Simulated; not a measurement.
## A self-consistent single point of MgSc3 (Imm2, 4 atoms in the cell) with the unnamed code

Computed with PBEsol, default PAW files made with PBE (plane waves; the unnamed code).

Input as run:

Input for the unnamed code:
```yaml
# MgSc3
crystal:
  lattice:
    - [-1.601457, 5.203290, 2.761758]
    - [1.601457, -5.203290, 2.761758]
    - [1.601457, 5.203290, -2.761758]
  atoms:
    - { symbol: Mg, position: [0.831550, 0.331550, 0.500000] }
    - { symbol: Sc, position: [0.239160, 0.995130, 0.244030] }
    - { symbol: Sc, position: [0.751100, 0.995130, 0.755970] }
    - { symbol: Sc, position: [0.344820, 0.344820, 0.000000], spin: 1.0 }
kpoints:
  mp_grid:
    grid: [7, 7, 7]
hamiltonian:
  xc: pbesol
  pseudopotentials:
    kind: paw
magnetization:
  spin_polarized: true
scf:
  occupations:
    method: cold
    width: 0.0037 Ry
output:
  forces: true
  eigenvalues: true
  stress: true
```

The program printed (abridged):

```
WARN basis.ecutwfc = 420 eV, the default
WARN dft: RAYON_NUM_THREADS=1 ignored (pool sized by the plan → 1); use --threads N
basis.fft_grid_basis auto: the FFT boxes are laid along the combinations [[1, 1, 0], [0, 1, 1], [0, 0, 1]] of the cell's own vectors, 5.524, 3.203 and 6.105 Å …
Pseudopotentials: kind: paw
Pseudopotential: Mg, paw, valence charge 10
Pseudopotential: Sc, paw, valence charge 11
Crystal: 4 atoms, lattice volume = 92.053 Å³
Basis set: ecut = 420 eV, 1817 PW (Γ), FFT grids on a1+a2, a2+a3, a3, exchange–correlation on 80×48×90 points (8 copies of the dense FFT grid, shifted against one another)
Bands: 27, of which v1, the nominal top of the filled ones, is band 22 counted from 1 (21 counted from 0)
Symmetry: 4 space group operations
Space group: Imm2 (ITA 44), of the structure as read, at distance tolerance 4.5e-5 Å
Magnetic group: BNS 44.229 (UNI 327), of the structure as read, at distance tolerance 4.5e-5 Å
k-points: 64 of 343 (time reversal used)
PAW frozen core: Mg, regenerated for the run's functional, and the local potential with it
PAW frozen core: Sc, regenerated for the run's functional, and the local potential with it
Initial density: superposition of atomic densities (chi_scale 0.1, normalization cell)
Starting moments: Σ|m| = 1 μB on 1 of 4 sites
Initial wavefunctions: pseudopotential atomic-orbital guess
Eigensolver: davidson
Functional: x = pbesol(κ = 0.804, μ = 0.12345679012345678), c = pbesol(β = 0.046)
iter 1 solved again at ethr=2.96e-3 eV; its pass at ethr=3.10e-3 eV (dr2=1.27e0 eV) is discarded
SCF iter   1: F=—  HF=-8246.506020 eV  |F-HF|=—  |Δ(HF+E_count)|=         —  Δρ=2.43e-2 (↑2.43e-2 ↓1.56e-2)  dr2=1.27e0  dr2_m=2.35e-1  M=0.225 μB ∫|m|=0.307 μB  β_m=0.30  ethr=2.96e-3  ⟨swp⟩=1.0  Hψ=16762  notcnv=0
Mixer restart at iter 1: flushing history
all-band conjugate gradients solve this SCF's bands
preconditioner: auto → Kerker (q_TF=auto, 2.403 Å⁻¹)
spin=Collinear: Kerker preconditioning applied to the charge; magnetization (m = ρ↑ − ρ↓) channel mixes plain (no charge-response kernel on spin).
SCF iter   2: F=—  HF=-8246.288728 eV  |F-HF|=—  |Δ(HF+E_count)|=   2.17e-1  Δρ=1.69e-2 (↑1.69e-2 ↓1.25e-2)  dr2=7.32e-1  dr2_m=1.22e-1  M=0.198 μB ∫|m|=0.279 μB  β_m=0.65  ethr=2.96e-3  ⟨swp⟩=2.0  Hψ=4141  notcnv=0
   [... lines left out ...]
SCF iter  13: F=—  HF=-8246.074458 eV  |F-HF|=—  |Δ(HF+E_count)|=   5.81e-6  S|Δr|=    0.00e0  Δρ=1.14e-5 (↑1.14e-5 ↓1.13e-5)  dr2=2.90e-9  dr2_m=1.08e-7  M=0.007 μB ∫|m|=0.007 μB  β_m=0.90  ethr=1.74e-11  ⟨swp⟩=6.5  Hψ=14567  notcnv=0
SCF iter  14: F=—  HF=-8246.074460 eV  |F-HF|=—  |Δ(HF+E_count)|=   1.52e-6  S|Δr|=    0.00e0  Δρ=2.64e-6 (↑2.64e-6 ↓2.34e-6)  dr2=8.83e-10  dr2_m=5.06e-9  M=0.001 μB ∫|m|=0.001 μB  β_m=0.95  ethr=6.75e-12  ⟨swp⟩=6.2  Hψ=14443  notcnv=0
SCF iter  15: F=—  HF=-8246.074460 eV  |F-HF|=—  |Δ(HF+E_count)|=   3.20e-8  S|Δr|=    0.00e0  Δρ=6.61e-7 (↑6.49e-7 ↓6.61e-7)  dr2=5.94e-10  dr2_m=2.59e-10  M=0.000 μB ∫|m|=0.000 μB  β_m=0.98  ethr=2.05e-12  ⟨swp⟩=3.8  Hψ=9042  notcnv=0
SCF iter  16: F=-8246.074460 eV  HF=-8246.074460 eV  |F-HF|=2.91e-11  |Δ(HF+E_count)|=   1.36e-9  S|Δr|=    0.00e0  Δρ=1.92e-7 (↑1.08e-7 ↓1.92e-7)  dr2=3.38e-11  dr2_m=1.49e-11  M=0.000 μB ∫|m|=0.000 μB  ethr=1.38e-12  ⟨swp⟩=2.4  Hψ=6792  notcnv=0
SCF 1 converged in 16 iterations: F = -8246.074460 eV  dr2 = 3.38e-11
WARN: the starting moments were not kept: the SCF closed with an absolute magnetisation of 2.8e-5 μB, where they sum to 1 μB in size (1 site) …
Stability not checked (fill_not_monotonic)
SCF converged after 16 iterations
Magnetization: 0.0000 μB (21.5000 up, 21.5000 down)
Absolute magnetization: 0.0000 μB (∫|ρ↑−ρ↓|, with the PAW one-centre terms)
Spin contamination: 0.0000 ħ² per cell (⟨S²⟩ above its minimum at these occupations)
Per-site moments (μB) at R_I (Å): [(2.011870704682982e-6, 1.2908341589045302), (4.007747585498641e-6, 1.2933169944061444), (4.007747585551646e-6, 1.293316994406145), (-1.3875170346736942e-6, 1.2908341589045302)]
Free energy (F): -8246.074460 eV
Harris-Foulkes:  -8246.074460 eV  (|F-HF|=2.91e-11)
Internal energy: -8246.075468 eV  (E = F + TS)
E sigma→0 (E₀):  -8246.074796 eV
Entropy (-TS):   0.001009 eV (0.252 meV/atom)
Fermi energy:    8.785292 eV
--- Per-component energies (eV) ---
  E_band       = -834.131924
  E_kinetic    = 857.456395
  E_local      = -4069.059564  (includes V_loc(G=0)·N_el)
  E_nonlocal   = 350.276161
  E_hartree    = 1411.629147
  E_xc         = -337.874683
  E_vxc        = -421.749176  (∫ρ·V_xc dr)
  E_paw        = -3077.302171  (= ΣΔE_a)
  E_vpaw       = -374.314086  (= ΣTr[D̂ρ^β])
  E_aug_tail   = 0.000023  (compensation charges beyond the density's cutoff)
  E_ewald      = -3381.646714
   [... lines left out ...]
--- Stress (GPa, compression-positive) ---
        0.765299       0.000000      -0.000000
        0.000000       0.318076       0.000000
       -0.000000       0.000000       0.175054
  P = ⅓ Tr σ = 0.4195 GPa (4.195 kbar)
  The stress holds the Pulay correction. Without it, at fixed plane waves, as pw.x and ABINIT print it: P = 0.4095 GPa
--- Band table (eV; the first three rows and the last of 128) ---
  k-point 0 ↑: bands = ["-65.8954", "-40.3718", "-40.3131", "-40.3018", "-32.8459", "-32.8360", "-32.8281", "-19.3015", "-19.1955", "-19.1726", "-18.9834", "-18.9689", "-18.9526", "-18.8747", "-18.8725", "-18.8638", "3.0951", "6.8391", "7.5587", [...]
  k-point 1 ↑: bands = ["-65.8953", "-40.3631", "-40.3098", "-40.2994", "-32.8491", "-32.8357", "-32.8278", "-19.2757", "-19.1781", "-19.1641", "-19.0263", "-19.0090", "-18.9681", "-18.9300", "-18.8841", "-18.8667", "3.4618", "7.0313", "7.7820", [...]
  k-point 2 ↑: bands = ["-65.8949", "-40.3415", "-40.3023", "-40.2960", "-32.8562", "-32.8350", "-32.8271", "-19.2131", "-19.1628", "-19.1385", "-19.1271", "-19.0759", "-19.0527", "-18.9837", "-18.9225", "-18.8834", "4.4924", "7.4914", "8.1198", [...]
  k-point 63 ↓: bands = ["-65.8953", "-40.3472", "-40.3268", "-40.2984", "-32.8491", "-32.8356", "-32.8277", "-19.2391", "-19.1161", "-19.0874", "-19.0758", "-19.0321", "-18.9897", "-18.9613", "-18.9176", "-18.8883", "4.6169", "5.1765", "7.3553", [...]
```

The run converged in 16 iterations.

The starting cell comes from a database of computed structures (which also holds hypothetical and non-ambient phases and stackings), without a prior relaxation at this level. Its lattice was rescaled by a random factor within 2.5 % of one. The starting moments vanished: the run ended non-magnetic. The program warned that a starting moment was not kept. The unnamed code's pressure includes its estimate of the finite-basis (Pulay) stress.

Cost on one core of a shared machine: roughly 60 s.
